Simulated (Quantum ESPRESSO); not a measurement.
A self-consistent single point of CsPbBr3 (Pm-3m, 5 atoms in the cell) with Quantum ESPRESSO.

Computed with PBE, GBRV 1.5 ultrasoft (PBE) pseudopotentials (plane waves; Quantum ESPRESSO).

```xyz
5
Lattice="5.9486 0.0000 0.0000 0.0000 5.9486 0.0000 0.0000 0.0000 5.9486" Properties=species:S:1:pos:R:3 pbc="T T T"
Cs     0.0000     0.0000     0.0000
Pb     2.9743     2.9743     2.9743
Br     2.9743     2.9743     0.0000
Br     0.0000     2.9743     2.9743
Br     2.9743     0.0000     2.9743
```

Reference input (self-consistent single point, DFT, PBE, plane waves, GBRV 1.5 ultrasoft (PBE) pseudopotentials): ecutwfc = 40 Ry; ecutrho = 200 Ry; occupations = fixed; potentials = {Cs: cs_pbe_v1.uspp.F.UPF, Pb: pb_pbe_v1.uspp.F.UPF, Br: br_pbe_v1.4.uspp.F.UPF}; K_POINTS = automatic 4 4 4 0 0 0; nbnd = 28; conv_thr = 1e-10 Ry. This run's input differs from it in these lines:

```diff
@@ -13,4 +13,4 @@
  ntyp = 3
- ecutwfc = 40
- ecutrho = 200
+ ecutwfc = 28
+ ecutrho = 140
  occupations = 'fixed'
```

Output, abridged:

```
     Self-consistent Calculation

     iteration #  1     ecut=    28.00 Ry     beta= 0.70

     Threshold (ethr) on eigenvalues was too large:
     Diagonalizing with lowered threshold

     negative rho (up, down):  1.884E-02 0.000E+00

     total energy              =    -368.19025697 Ry
     estimated scf accuracy    <       0.14840766 Ry

     iteration #  2     ecut=    28.00 Ry     beta= 0.70

     negative rho (up, down):  1.941E-02 0.000E+00

     total energy              =    -368.23342652 Ry
     estimated scf accuracy    <       0.04774719 Ry

     iteration #  3     ecut=    28.00 Ry     beta= 0.70

     negative rho (up, down):  1.926E-02 0.000E+00

     total energy              =    -368.24401592 Ry
     estimated scf accuracy    <       0.00061602 Ry

   [... 4 blocks of this kind left out ...]

     iteration #  8     ecut=    28.00 Ry     beta= 0.70

     negative rho (up, down):  1.958E-02 0.000E+00

     total energy              =    -368.24418730 Ry
     estimated scf accuracy    <          1.4E-09 Ry

     iteration #  9     ecut=    28.00 Ry     beta= 0.70

     negative rho (up, down):  1.958E-02 0.000E+00
     End of self-consistent calculation

     highest occupied, lowest unoccupied level (ev):     3.3249    5.0126

!    total energy              =    -368.24418730 Ry
     estimated scf accuracy    <          9.0E-11 Ry

     convergence has been achieved in   9 iterations

     negative rho (up, down):  1.958E-02 0.000E+00

     Forces acting on atoms (cartesian axes, Ry/au):

     atom    1 type  1   force =     0.00000000    0.00000000    0.00000000
   [... zero for the other atoms too ...]

     Total force =     0.000000     Total SCF correction =     0.000000

     negative rho (up, down):  1.958E-02 0.000E+00
          total   stress  (Ry/bohr**3)                   (kbar)     P=        6.12
   0.00004159   0.00000000   0.00000000            6.12        0.00        0.00
   0.00000000   0.00004159   0.00000000            0.00        6.12        0.00
   0.00000000   0.00000000   0.00004159            0.00        0.00        6.12

   JOB DONE.
```

The run converged in 9 iterations. Against the reference run the free energy falls by 3.7 meV/atom, the pressure hardly changes (0.56 to 0.61 GPa) and the gap on the mesh moves little (1.690 to 1.688 eV).

The starting cell comes from a database of computed structures (which also holds hypothetical and non-ambient phases and stackings), without a prior relaxation at this level. Spin-orbit coupling is off. At the lowered cutoff the pressure carries the error of an incomplete plane-wave basis.

Cost on one core of a shared machine: roughly 40 s.
